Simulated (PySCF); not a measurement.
Gas-phase reaction: 4 GaOH → Ga2O + GaH + Ga(OH)3

Energies from PySCF, thermal terms from the rigid-rotor harmonic-oscillator model, ideal gas at 1 bar. † marks an energy on the PBE0/def2-TZVP geometry and frequencies; other levels use their own. CCSD(T) freezes the core. 6-31G* has spherical d functions here. All species are closed-shell singlets. Ga: all electrons, no relativistic terms. GaOH, GaH, Ga(OH)3: computed as isolated molecules; such fragments, hydroxides, amides, oligomers or adducts are transient or little studied in the gas. CCSD(T) isn't extrapolated to the basis-set limit; its ΔH°(298 K) is -54.5 kJ in def2-SVP and -38.5 kJ in def2-TZVPP. The harmonic model lacks anharmonicity and excited electronic states, which grow with temperature; levels with a mode under 35 cm⁻¹ are left out. Soft modes under 120 cm⁻¹ make the harmonic entropy rough for Ga2O.

ΔH° and ΔS° at 298 K: CCSD(T)/def2-SVP† -54 kJ, -186 J/K; CCSD(T)/def2-TZVPP† -39 kJ, -186 J/K; HF/6-31G* -40 kJ, -182 J/K; HF/def2-TZVP† -30 kJ, -186 J/K.

Task: With the heat capacities included, give log10 K (1 bar) at 600, 800, 1000, 1200, 2500 K from CCSD(T)/def2-SVP†, CCSD(T)/def2-TZVPP†, HF/6-31G*, HF/def2-TZVP†.

Result: 
```tsv
T (K)	CCSD(T)/def2-SVP†	CCSD(T)/def2-TZVPP†	HF/6-31G*	HF/def2-TZVP†
600	-4.9	-6.3	-5.9	-7.0
800	-5.9	-7.0	-6.7	-7.6
1000	-6.5	-7.3	-7.0	-7.8
1200	-6.8	-7.5	-7.2	-7.9
2500	-7.3	-7.7	-7.4	-7.9
```
